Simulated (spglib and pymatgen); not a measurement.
**Dy₂CdCu₂ in P4/mbm**

Space group P4/mbm (No. 127); a = b = 7.447 Å, c = 3.723 Å, α = β = γ = 90.00°

```
atom  site  symmetry       x       y       z
----  ----  --------  ------  ------  ------
Dy      4h      m.2m  0.1748  0.3252  0.5000
Cd      2a     4/m..  0.0000  0.0000  0.0000
Cu      4g      m.2m  0.3799  0.1201  0.0000
```

List all atoms of the conventional cell.

10 atoms, in fractional coordinates:

| atom | x | y | z |
|---|---|---|---|
| Dy | 0.1748 | 0.3252 | 0.5000 |
| Dy | 0.3252 | 0.8252 | 0.5000 |
| Dy | 0.6748 | 0.1748 | 0.5000 |
| Dy | 0.8252 | 0.6748 | 0.5000 |
| Cd | 0.0000 | 0.0000 | 0.0000 |
| Cd | 0.5000 | 0.5000 | 0.0000 |
| Cu | 0.1201 | 0.6201 | 0.0000 |
| Cu | 0.3799 | 0.1201 | 0.0000 |
| Cu | 0.6201 | 0.8799 | 0.0000 |
| Cu | 0.8799 | 0.3799 | 0.0000 |

Structure: Materials Project mp-1206555, relaxed with DFT. By spglib and pymatgen, symprec 0.01 Å.
